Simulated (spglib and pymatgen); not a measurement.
## KNb(CuSe$_{2}$)$_{2}$: one structure

```cif
data_Cu8K4Nb4Se16
_chemical_formula_sum 'K4 Nb4 Cu8 Se16'
_space_group_name_H-M_alt 'Ama2'
_space_group_IT_number 40
_space_group_name_Hall 'A 2 -2a'
_cell_length_a 7.79359
_cell_length_b 19.22918
_cell_length_c 5.72738
_cell_angle_alpha 90.000
_cell_angle_beta 90.000
_cell_angle_gamma 90.000
loop_
_atom_site_label
_atom_site_type_symbol
_atom_site_symmetry_multiplicity
_atom_site_Wyckoff_symbol
_atom_site_fract_x
_atom_site_fract_y
_atom_site_fract_z
_atom_site_occupancy
K1 K 4 b 0.25000 0.18378 0.73992 1
Nb1 Nb 4 b 0.75000 0.10902 0.49971 1
Cu1 Cu 4 b 0.75000 0.10658 0.00009 1
Cu2 Cu 4 a 0.00000 0.00000 0.48373 1
Se1 Se 4 b 0.25000 0.49700 0.24626 1
Se2 Se 8 c 0.00561 0.10680 0.25080 1
Se3 Se 4 b 0.25000 0.28931 0.25173 1
```

### Question
Compute the powder pattern for Fe Kα radiation (λ = 1.93735 Å).

### Answer
Simulated powder pattern, Fe Kα, λ = 1.93735 Å (kinematic, ideal powder, no thermal factors, no anomalous dispersion; the 30 strongest lines at most, above 1 %, up to 2θ = 90°):

```csv
2θ (°),I/Imax (%),hkl
11.56,73,(020)
18.41,100,(120)
20.33,26,(011)
23.25,12,(040)
24.93,7.7,(111)
26.22,8.2,(031)
28.79,12,(200)
31.12,8.4,(220)
35.32,89,(051)
35.50,95,(211)
39.33,14,(231)
43.95,20,(122)
45.44,13,(320)
46.19,6.9,(251)
47.53,13,(080)
49.89,10,(180)
55.50,98,(242)
56.11,17,(162)
59.63,30,(400)
60.50,22,(0 10 0)
61.78,5.4,(322)
62.30,41,(262)
65.91,21,(291)
66.60,5.2,(380)
69.01,15,(053)
69.12,11,(213)
71.24,24,(451)
71.92,6.8,(362)
79.58,6.2,(480)
85.14,11,(004)
```

The structure is the DFT-relaxed one (GGA, GGA+U or r2SCAN) of Materials Project entry mp-6599. Analysis: spglib and pymatgen, 0.01 Å.
